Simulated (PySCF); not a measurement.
Gas-phase reaction: 3 SO2 + 3 H2S = S6 + 6 OH

Computed with PySCF and rigid-rotor harmonic-oscillator thermochemistry at 1 bar. † marks an energy on the PBE0/def2-TZVP geometry and frequencies; other levels use their own. MP2 freezes the core. 6-31G* has spherical d functions here. Open shells (unrestricted): OH (multiplicity 2); the rest are closed-shell singlets. Spin-orbit splitting is ignored; it lowers the true energy and changes the entropy of OH. B3LYP is the form with VWN-RPA correlation. MP2 isn't extrapolated to the basis-set limit.

```tsv
level	ΔH°(298 K), kJ
B3LYP/6-31G*	1133
BLYP/def2-TZVP†	1325
HF/6-31G*	?
M06-2X/def2-TZVP†	1184
MP2/def2-TZVPP†	1396
PBE/def2-SVP	?
PBE0/def2-QZVP†	1180
PBE0/def2-TZVP	1178
r2SCAN/def2-TZVP†	?
ωB97M-V/def2-TZVP†	?
```

Problem. Fill in the missing entries.

Solution. 
- HF/6-31G*, ΔH°(298 K), kJ: 435
- PBE/def2-SVP, ΔH°(298 K), kJ: 1223
- r2SCAN/def2-TZVP†, ΔH°(298 K), kJ: 1217
- ωB97M-V/def2-TZVP†, ΔH°(298 K), kJ: 1247
